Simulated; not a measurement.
Worked sum: formation energy of YSiNO2 (P4/mmm) from the elements

This concerns the formation energy of YSiNO2 (P4/mmm) from the elements. Reaction: Si (diamond) + Y (hcp) + 1/2 N2 (gas) + O2 (gas) → YSiNO2 (P4/mmm). Negative: the products are lower in energy. The value is per atom of the solid.

YSiNO2 (P4/mmm), 5 atoms in the cell; this is a structure built by hand that this text hasn't matched to a measured one. Conventional cell: a = b = 3.6096 Å, c = 3.7153 Å, α = β = γ = 90.00°.

The program with PAW potentials; structures come from PBE relaxations, nuclei static, no net charge. The program runs with its default PAW set. Other levels take these structures. The lattices are those relaxed with PBE, so at other levels the solids can be strained. A dispersion term (D3(BJ), or D4 for r2SCAN) was computed beside these levels and is taken off wherever the name lacks it. The PAW files were made for PBE and serve at the other functionals too. Space groups of crystals are read within 0.01 Å.

Total energies of the cells in eV, at zero smearing width. They compare only within one column; the weights balance every element.

```csv
cell,atoms,weight,r2SCAN
YSiNO2 (P4/mmm),5,+2,-6028.18497
Si (diamond),2,−1,-1278.13039
Y (hcp),2,−1,-7719.41305
N2 (gas),2,−1,-769.61785
O2 (gas),2,−2,-1131.96020
```

r2SCAN: 2 × (-6028.18497) − (-1278.13039) − (-7719.41305) − (-769.61785) − 2 × (-1131.96020) = -25.288 eV; dividing by 10 atoms gives -2.53 eV/atom.

What follows from the r2SCAN value: A formula unit of YSiNO2 has 5 atoms, so it forms with -2.5288 × 5 = -12.644 eV, or -1220.0 kJ/mol at 96.485 kJ/mol per eV.
